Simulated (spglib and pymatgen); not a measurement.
A powder of YbBiAu is hexagonal.

Simulated powder pattern, Co Kα, λ = 1.79026 Å (kinematic, ideal powder, no thermal factors, no anomalous dispersion; the 18 strongest lines at most, above 1 %, up to 2θ = 90°):

| 2θ (°) | I/Imax (%) |
|---|---|
| 26.56 | 8.8 |
| 28.05 | 24 |
| 36.54 | 100 |
| 43.38 | 98 |
| 47.81 | 39 |
| 51.59 | 9.2 |
| 52.46 | 4.6 |
| 54.69 | 3.4 |
| 57.98 | 28 |
| 60.86 | 4.2 |
| 66.52 | 15 |
| 70.36 | 4.0 |
| 72.25 | 9.5 |
| 75.10 | 27 |
| 75.55 | 15 |
| 79.61 | 18 |
| 82.81 | 18 |
| 85.70 | 2.5 |

Question: What lattice and cell parameters give these lines?

Answer: Centring P, a = 4.8439 Å, b = 4.8439 Å, c = 7.7949 Å, α = 90.00°, β = 90.00°, γ = 120.00°. Lines: 26.56° (0002), 28.05° (1 0 -1 1), 36.54° (1 0 -1 2), 43.38° (1 1 -2 0), 47.81° (1 0 -1 3), 51.59° (1 1 -2 2), 52.46° (2 0 -2 1), 54.69° (0004), 57.98° (2 0 -2 2), 60.86° (1 0 -1 4), 66.52° (2 0 -2 3), 70.36° (2 1 -3 1), 72.25° (1 1 -2 4), 75.10° (2 1 -3 2), 75.55° (1 0 -1 5), 79.61° (3 0 -3 0), 82.81° (2 1 -3 3), 85.70° (3 0 -3 2). The structure behind the pattern has space group P6₃mc (No. 186); the lines alone need not fix it.

Structure: Materials Project mp-1077471, relaxed with DFT. (spglib and pymatgen; tolerance 0.01 Å.)
